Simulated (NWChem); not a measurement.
|  | SMILES | formula | geometry optimised at |
|---|---|---|---|
| A | C1=N[SiH2][SiH2]O1 | CH5NOSi2 | B3LYP/6-31G* (spherical d) |
| B | S[SiH](S)S | SiH4S3 | PBE-D3(BJ)/def2-SVP |
| C | O[Si@@H]([GeH3])Cl | GeSiH5OCl | PBE0/def2-SVP |
| D | O1[SiH2]CC1=C | C3H6OSi | PBE0/def2-SVP |

Rank by dipole moment, lowest first, as NWChem gives it at MN15-L/6-31G*. Flexible species stand in one conformer each, which need not be the lowest.

A (1.36 D), C (1.85 D), D (2.13 D), B (2.50 D)
